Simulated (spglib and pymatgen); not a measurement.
# SbRhSe in P2₁3

Space group P2₁3 (No. 198); a = b = c = 6.2614 Å, α = β = γ = 90.00°

| atom | site | symmetry | x | y | z |
|---|---|---|---|---|---|
| Sb | 4a | .3. | 0.6228 | 0.6228 | 0.6228 |
| Rh | 4a | .3. | 0.9949 | 0.9949 | 0.9949 |
| Se | 4a | .3. | 0.3781 | 0.3781 | 0.3781 |

In the conventional cell, repeated periodically, the Rh atom at (0.9949, 0.9949, 0.9949) of the first cell is replaced by Sc; no atom relaxes.

What space group results, and how do the sites split?

Trigonal, point group 3 (order 3, from 12), Pearson symbol hR12. (No energy is implied.) Sites in one of the equivalent settings:

Space group R3, hexagonal axes (No. 146); a = 8.855 Å, b = 8.855 Å, c = 10.845 Å, α = 90.00°, β = 90.00°, γ = 120.00°

```
atom  site  symmetry       x       y       z
----  ----  --------  ------  ------  ------
Sb      9b         1  0.2515  0.2485  0.1257
Sb      3a        3.  0.0000  0.0000  0.6228
Rh      9b         1  0.0034  0.4966  0.0017
Sc      3a        3.  0.0000  0.0000  0.9949
Se      9b         1  0.4146  0.0854  0.2073
Se      3a        3.  0.0000  0.0000  0.3781
```

Structure: Materials Project mp-1102366, relaxed with DFT. By spglib and pymatgen, symprec 0.01 Å.
